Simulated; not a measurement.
# Offsets and T(E) for BeTe/ZnS, part 2 of 5

Wanted: offsets, T(E) and decay with thickness for BeTe/ZnS. The lead is BeTe zinc blende(111) and the layer set into it ZnS zinc blende(111), on a common net of side 3.854 Å (-3.7 % and +0.0 % against typed lattice constants near PBE's). Layer spacings come from each crystal relaxed along the normal on that net, and the joins take bond lengths estimated from both crystals. The first steps treat the bulk crystals alone. r2SCAN has lattice constants of its own, so the true strain differs.

r2SCAN DFT, plane waves, PAW files (the session's first sound run).

So far. Step 3 (The bulk crystal and its band edges, strain 0.0001 …): The searched edges give 2.56 eV, as on the mesh.

## (4) Relaxing along the normal, strain -0.037, crystal BeTe zinc blende(111)

System of this step: BeTe. The structure is trigonal, space group R3m (No. 160). The conventional cell has a = 3.854 Å, b = 3.854 Å, c = 10.058 Å, α = 90.00°, β = 90.00°, γ = 120.00°. Be has 4 Te at 2.38 to 2.51 Å nearest. Nearest to Te lie 4 Be at 2.38 to 2.51 Å. Farther neighbours and most contacts between anions are not listed.

The crystal is held to the common net and relaxed along the normal.

input.yaml reads:

```yaml
crystal:
  lattice:
    - [3.854, 0.0, 0.0]
    - [-1.927, 3.3376619062, 0.0]
    - [0.0, 0.0, 10.0575594423]
  atoms:
    - { symbol: Be, position: [0.0, 0.0, 0.0] }
    - { symbol: Te, position: [0.0, 0.0, 0.25] }
    - { symbol: Be, position: [0.3333333333, 0.6666666667, 0.3333333333] }
    - { symbol: Te, position: [0.3333333333, 0.6666666667, 0.5833333333] }
    - { symbol: Be, position: [0.6666666667, 0.3333333333, 0.6666666667] }
    - { symbol: Te, position: [0.6666666667, 0.3333333333, 0.9166666667] }
kpoints:
  mp_grid: { grid: [8, 8, 4] }
scf:
  occupations: { method: fixed }
  max_iter: 120
hamiltonian:
  xc: r2scan
output: {}
relax:
  f_tol: 0.01
  max_steps: 40
  cell: { fix: [a, b, angles] }
```

Launch:

```
> dft run input.yaml --threads 4 --pin off --max-ram 10240MiB --backend cpu --events-out ev --progress --plain --runs-dir out
```

Numbers of over 12 decimals in the logs are rounded to 6 here.

Output:

```text
[...]
Crystal: 6 atoms, lattice volume = 129.374 Å³
Basis set: ecut = 500 eV, 3259 PW (Γ), exchange–correlation on 120×120×300 points (64 copies of the dense FFT grid, shifted against one another)
Bands: 33, of which v1, the nominal top of the filled ones, is band 27 counted from 1 (26 counted from 0)
Symmetry: 18 space group operations
[...]
k-points: 35 of 256 (time reversal used)
[...]
SCF iter   1: F=—  HF=-21266.954506 eV  |F-HF|=—  |Δ(HF+E_count)|=         —  Δρ=3.55e-3  dr2=2.50e-2  dr2_τ=5.75e-2  ethr=1.77e-3  ⟨swp⟩=5.7  Hψ=4642  notcnv=0  defer=105
[...]
SCF iter   7: F=-21267.060895 eV  HF=-21267.060895 eV  |F-HF|=1.91e-9  |Δ(HF+E_count)|=   7.60e-8  Δρ=1.57e-6  dr2=4.28e-9  dr2_τ=6.13e-11  ethr=1.85e-10  ⟨swp⟩=5.0  Hψ=3823  notcnv=0
SCF 1 converged in 7 iterations: F = -21267.060895 eV  dr2 = 4.28e-9
[...]
relax step   1: F+E_penalty+E_count = -21267.06089476 eV  Δ(F+E_penalty+E_count) = +0.000e0 eV  max|allowed force component| = 2.918e-1 eV/Å  Δτ_max = 0.0000 Å  P = +3.562 GPa  Ω = 129.374 Å³  fix = [a, b, alpha, beta, gamma]  reactions: a +6.371, b +6.371 GPa  (7 SCF iters, dr2 threshold 1.00e-7 eV, accepted)
Crystal: 6 atoms, lattice volume = 127.144 Å³
Basis set: ecut = 500 eV, 3187 PW (Γ), exchange–correlation on 120×120×300 points (64 copies of the dense FFT grid, shifted against one another)
[...]
SCF iter   5: F=-21267.086578 eV  HF=-21267.086578 eV  |F-HF|=2.90e-7  |Δ(HF+E_count)|=   7.56e-6  Δρ=1.97e-5  dr2=4.82e-7  dr2_τ=2.61e-8  ethr=1.11e-9  ⟨swp⟩=4.0  Hψ=4751  notcnv=0
SCF 2 converged in 5 iterations: F = -21267.086578 eV  dr2 = 4.82e-7
relax step   2: F+E_penalty+E_count = -21267.08657796 eV  Δ(F+E_penalty+E_count) = -2.568e-2 eV  max|allowed force component| = 1.089e-1 eV/Å  Δτ_max = 0.0269 Å  P = +4.451 GPa  Ω = 127.144 Å³  energy of the carried Pulay correction = +2.045e-4 eV  fix = [a, b, alpha, beta, gamma]  reactions: a +6.135, b +6.135 GPa  (5 SCF iters, dr2 threshold 6.00e-7 eV, accepted)
Crystal: 6 atoms, lattice volume = 128.084 Å³
[...]
SCF iter   5: F=-21267.090483 eV  HF=-21267.090483 eV  |F-HF|=3.70e-8  |Δ(HF+E_count)|=   8.34e-7  Δρ=7.94e-6  dr2=8.33e-8  dr2_τ=3.21e-9  ethr=1.11e-9  ⟨swp⟩=5.0  Hψ=3710  notcnv=0
SCF 3 converged in 5 iterations: F = -21267.090483 eV  dr2 = 8.33e-8
relax step   3: F+E_penalty+E_count = -21267.09048345 eV  Δ(F+E_penalty+E_count) = -3.905e-3 eV  max|allowed force component| = 6.656e-3 eV/Å  Δτ_max = 0.0058 Å  P = +3.968 GPa  Ω = 128.084 Å³  energy of the carried Pulay correction = +1.179e-4 eV  fix = [a, b, alpha, beta, gamma]  reactions: a +6.090, b +6.090 GPa  (5 SCF iters, dr2 threshold 6.00e-7 eV, accepted)
[...]
relax step   4: F+E_penalty+E_count = -21267.09070283 eV  Δ(F+E_penalty+E_count) = -2.194e-4 eV  max|allowed force component| = 2.885e-4 eV/Å  Δτ_max = 0.0000 Å  P = +4.091 GPa  Ω = 127.856 Å³  energy of the carried Pulay correction = +1.388e-4 eV  fix = [a, b, alpha, beta, gamma]  reactions: a +6.139, b +6.139 GPa  (4 SCF iters, dr2 threshold 1.89e-7 eV, accepted)
[...]
SCF iter   1: F=—  HF=-21267.090639 eV  |F-HF|=—  |Δ(HF+E_count)|=         —  Δρ=8.07e-6  dr2=3.75e-8  dr2_τ=7.09e-8  ethr=6.81e-7  ⟨swp⟩=2.9  Hψ=7210  notcnv=0  defer=136
eigensolver tolerance schedule: the retry pair's looser diagonalisation over-reported the residual by 9793.47 of it (diagonalisation noise at an unbounded share of the residual, at the tolerance the schedule requests for it); recorded, not acted on — ethr = c·dr2/N_el stays at c = 1.0e-1
[...]
SCF iter   2: F=—  HF=-21267.090579 eV  |F-HF|=—  |Δ(HF+E_count)|=   6.00e-5  Δρ=4.55e-6  dr2=1.37e-8  dr2_τ=8.67e-10  ethr=6.95e-11  ⟨swp⟩=3.3  Hψ=2539  notcnv=0  defer=133
[...]
SCF iter   4: F=-21267.090579 eV  HF=-21267.090579 eV  |F-HF|=3.64e-12  |Δ(HF+E_count)|=  4.11e-10  Δρ=1.90e-7  dr2=4.75e-11  dr2_τ=1.42e-12  ethr=1.00e-12  ⟨swp⟩=3.7  Hψ=4799  notcnv=0
SCF 5 converged in 4 iterations: F = -21267.090579 eV  dr2 = 4.75e-11
relax step   5: F+E_penalty+E_count = -21267.09057924 eV  Δ(F+E_penalty+E_count) = +1.236e-4 eV  max|allowed force component| = 2.817e-4 eV/Å  Δτ_max = 0.0000 Å  P = +4.090 GPa  Ω = 127.856 Å³  fix = [a, b, alpha, beta, gamma]  reactions: a +6.139, b +6.139 GPa  stress off target by 6.62e-3 GPa on what of the cell is left free  SCF on the basis re-selected at this cell (its energy is not comparable with the rows above)  (4 SCF iters)
[...]
SCF converged after 4 iterations
Free energy (F): -21267.090579 eV
[...]
Internal energy: -21267.090579 eV  (E = F + TS)
E sigma→0 (E₀):  -21267.090579 eV
Fermi energy:    8.078184 eV
[...]
--- Forces (eV/Å), atoms counted from 1 ---
  atom   1  Be    -0.00000000     0.00000000     0.00027424
  atom   2  Te     0.00000000     0.00000000    -0.00028908
  atom   3  Be     0.00000000     0.00000000     0.00027424
  atom   4  Te     0.00000000     0.00000000    -0.00028908
  atom   5  Be     0.00000000     0.00000000     0.00027424
  atom   6  Te    -0.00000000     0.00000000    -0.00028908
  max |Σ_I F_I| component: 4.45e-5 eV/Å
--- Stress (GPa, compression-positive) ---
        6.138864       0.000000      -0.000000
        0.000000       6.138864       0.000000
       -0.000000       0.000000      -0.006620
  P = ⅓ Tr σ = 4.0904 GPa (40.904 kbar)
--- Relaxed structure (4 steps of the walk, 4 accepted, 1 SCFs on fresh bases) ---
[...]
cell:  # Å, volume = 127.8558 Å³
    - [3.854000, 0, 0]
    - [-1.927000, 3.337662, 0]
    - [0, 0, 9.939541]
  atoms:
    - { symbol: Be, position: [7.002170681748785e-19, 0, 0.00209301] }
    - { symbol: Te, position: [-7.002170681748784e-19, 0, 0.247907] }
    - { symbol: Be, position: [0.333333, 0.666667, 0.335426] }
    - { symbol: Te, position: [0.333333, 0.666667, 0.581240] }
    - { symbol: Be, position: [0.666667, 0.333333, 0.668760] }
    - { symbol: Te, position: [0.666667, 0.333333, 0.914574] }
```

Elapsed: 20 s, on 4 threads of Arm Neoverse V2, shared host; peak memory 0.69 GiB; 79 s of CPU time.

Step by step:

| step | energy less that of the first step (eV) | largest force component (eV/Å) | pressure (GPa) | volume (Å³) |
| --- | --- | --- | --- | --- |
| 1 | 0.0000 | 0.2918 | 3.56 | 129.37 |
| 2 | -0.0257 | 0.1089 | 4.45 | 127.14 |
| 3 | -0.0296 | 0.0067 | 3.97 | 128.08 |
| 4 | -0.0298 | 0.0003 | 4.09 | 127.86 |
| 5* | -0.0297 | 0.0003 | 4.09 | 127.86 |

Relaxation steps marked * repeat the geometry before them on a plane-wave basis chosen anew for their cell, so energy and pressure can jump there.

The run keeps the 18 symmetry operations that it works with, so distortions that break them were not tested.

| conventional cell, symmetrised | before | after | change |
| --- | --- | --- | --- |
| a (Å) | 3.854 | 3.854 | +0.0 % |
| b (Å) | 3.854 | 3.854 | +0.0 % |
| c (Å) | 10.058 | 9.940 | -1.2 % |
| volume (Å³/atom) | 21.56 | 21.31 | -1.2 % |

The atoms that moved most (Å, as changes of fractional coordinates times the final cell):

| atom | dx | dy | dz | length |
| --- | --- | --- | --- | --- |
| Te2 | 0.000 | 0.000 | -0.021 | 0.021 |
| Be5 | 0.000 | 0.000 | 0.021 | 0.021 |
| Te4 | 0.000 | 0.000 | -0.021 | 0.021 |
| Be3 | 0.000 | 0.000 | 0.021 | 0.021 |
| Be1 | 0.000 | 0.000 | 0.021 | 0.021 |
| Te6 | 0.000 | 0.000 | -0.021 | 0.021 |

The relaxed structure:

```xyz
6
Lattice="3.8540 0.0000 0.0000 -1.9270 3.3377 0.0000 0.0000 0.0000 9.9395" Properties=species:S:1:pos:R:3 pbc="T T T"
Be    0.0000    0.0000    0.0208
Te    0.0000    0.0000    2.4641
Be    0.0000    2.2251    3.3340
Te    0.0000    2.2251    5.7773
Be    1.9270    1.1126    6.6472
Te    1.9270    1.1126    9.0904
```

Numbers from this step:

```yaml
free_energy: -21267.0906 eV
fermi_energy: 8.078 eV
pressure: 4.090 GPa
```

The relaxation ends with a largest force component of 2.8e-4 eV/Å.

## (5) The bulk crystal and its band edges, strain -0.037, crystal BeTe zinc blende(111)

The band edges of the next crystal.

input.yaml reads:

```yaml
crystal:
  lattice:
    - [3.854, 0.0, 0.0]
    - [-1.927, 3.3376619062, 0.0]
    - [0.0, 0.0, 9.9395405983]
  atoms:
    - { symbol: Be, position: [0.0, 0.0, 0.0020930143] }
    - { symbol: Te, position: [0.0, 0.0, 0.2479069857] }
    - { symbol: Be, position: [0.3333333333, 0.6666666667, 0.3354263476] }
    - { symbol: Te, position: [0.3333333333, 0.6666666667, 0.581240319] }
    - { symbol: Be, position: [0.6666666667, 0.3333333333, 0.668759681] }
    - { symbol: Te, position: [0.6666666667, 0.3333333333, 0.9145736524] }
kpoints:
  mp_grid: { grid: [8, 8, 4] }
  band_path: { path: [VBM, CBM], npoints: 24 }
scf:
  occupations: { method: fixed }
  max_iter: 120
hamiltonian:
  xc: r2scan
output:
  eigenvalues: true
checkpoint:
  write: BeTe.run
  compress: false
  write_wavefunctions: false
```

Output:

```text
[...]
Crystal: 6 atoms, lattice volume = 127.856 Å³
Basis set: ecut = 500 eV, 3187 PW (Γ), exchange–correlation on 120×120×300 points (64 copies of the dense FFT grid, shifted against one another)
Bands: 33, of which v1, the nominal top of the filled ones, is band 27 counted from 1 (26 counted from 0)
Symmetry: 18 space group operations
[...]
k-points: 35 of 256 (time reversal used)
[...]
SCF iter   1: F=—  HF=-21266.982964 eV  |F-HF|=—  |Δ(HF+E_count)|=         —  Δρ=3.55e-3  dr2=2.45e-2  dr2_τ=5.87e-2  ethr=1.77e-3  ⟨swp⟩=5.6  Hψ=4608  notcnv=0  defer=110
[...]
SCF iter   7: F=-21267.090579 eV  HF=-21267.090579 eV  |F-HF|=1.87e-9  |Δ(HF+E_count)|=   6.36e-8  Δρ=1.66e-6  dr2=4.55e-9  dr2_τ=5.82e-11  ethr=1.85e-10  ⟨swp⟩=11.3  Hψ=5150  notcnv=0
SCF 1 converged in 7 iterations: F = -21267.090579 eV  dr2 = 4.55e-9
[...]
SCF converged after 7 iterations
Free energy (F): -21267.090579 eV
[...]
Internal energy: -21267.090579 eV  (E = F + TS)
E sigma→0 (E₀):  -21267.090579 eV
Fermi energy:    8.078186 eV
[...]
--- Band table (eV; the first three rows and the last of 35) ---
  k-point 0: bands = [... 23 lower, 7.1706, 7.5595, 8.0782, 8.0782, 11.3648, 12.0668, 12.0668, 12.1382, ... 2 higher]
  k-point 1: bands = [... 23 lower, 7.4180, 7.4180, 7.9697, 7.9697, 11.8952, 12.0836, 12.2111, 12.2300, ... 2 higher]
  k-point 2: bands = [... 23 lower, 7.7110, 7.7110, 7.7110, 7.7110, 12.0642, 12.2347, 12.2347, 12.6067, ... 2 higher]
  k-point 34: bands = [... 23 lower, 4.6444, 4.9463, 4.9463, 5.7125, 12.2178, 12.2178, 12.2696, 12.4340, ... 2 higher]
```

Run time: 21 s. Hardware: 4 threads; peak memory 0.68 GiB.

This step gave:

| Item | Value |
| --- | --- |
| gap on the k-mesh | 1.967 eV |
| gap on path | 1.967 eV, by band count; negative where bands overlap |
| edge places on path | 0, 0.9413 1/A along the path |

The electronic bands at the labelled points (eV, zero at the Fermi level (highest filled level under fixed occupations); v1 is the highest filled band, c1 the lowest empty one):

| point | v4 | v3 | v2 | v1 | c1 | c2 | c3 | c4 |
| --- | --- | --- | --- | --- | --- | --- | --- | --- |
| VBM | -0.91 | -0.52 | 0.00 | 0.00 | 3.29 | 3.99 | 3.99 | 4.06 |
| halfway | -2.19 | -1.35 | -1.12 | -1.11 | 3.17 | 3.76 | 4.08 | 4.21 |
| CBM | -2.76 | -2.76 | -1.88 | -1.88 | 1.97 | 2.84 | 3.74 | 3.74 |

The searched edges give 1.97 eV, as on the mesh.

(Part 2 of 5 ends here.)

[Logs are printed without paths, hosts, clocks, repeated set-up lines and the standing remarks that a program may print on its own settings, such as how far it seeks lower states.]

[Hosts, paths, dates, database ids (printed as entryN), source tags and the programs' standing remarks are cut or masked in the printed files.]
